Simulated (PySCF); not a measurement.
Gas-phase reaction: ZnH2 + 2 C2H4 = ZnCH3 + C3H7 (i-propyl)

Method: PySCF energies plus ideal-gas RRHO corrections (1 bar). † marks an energy on the PBE0/def2-TZVP geometry and frequencies. MP2 and CCSD(T) freeze the core. Open shells (unrestricted): ZnCH3 (multiplicity 2), C3H7 (i-propyl) (multiplicity 2); the rest are closed-shell singlets. B3LYP is the form with VWN-RPA correlation. Zn: all electrons, no relativistic terms. ZnH2, ZnCH3: computed as isolated molecules; such fragments, hydroxides, amides, oligomers or adducts are transient or little studied in the gas. MP2 isn't extrapolated to the basis-set limit; its ΔH°(298 K) is 23.5 kJ in def2-SVP and 36.2 kJ in def2-TZVPP. CCSD(T) isn't extrapolated to the basis-set limit. The harmonic model lacks anharmonicity and excited electronic states, which grow with temperature; levels with a mode under 35 cm⁻¹ are left out. Internal rotation in C3H7 (i-propyl) is treated as a harmonic vibration of one conformer, which makes the entropy rough.

```
level               ΔE electronic, kJ  ΔH°(298 K), kJ  ΔS°(298 K), J/K  ΔG°(2000 K), kJ
------------------  -----------------  --------------  ---------------  ---------------
B3LYP/def2-TZVP†                   21              40              -90              211
CCSD(T)/def2-SVP†                  16              35              -90              206
MP2/def2-SVP†                       4              24              -90              195
MP2/def2-TZVPP†                    17              36              -90              207
PBE0/def2-QZVP†                   -18               1              -90              172
r2SCAN/def2-TZVP†                 -18               1              -90              172
LDA/def2-TZVP†                    -16               3              -90              174
ωB97M-V/def2-TZVP†                 22              42              -90              213
```
ΔH° is lowest at r2SCAN/def2-TZVP† and highest at ωB97M-V/def2-TZVP†. No reference value is set beside these.
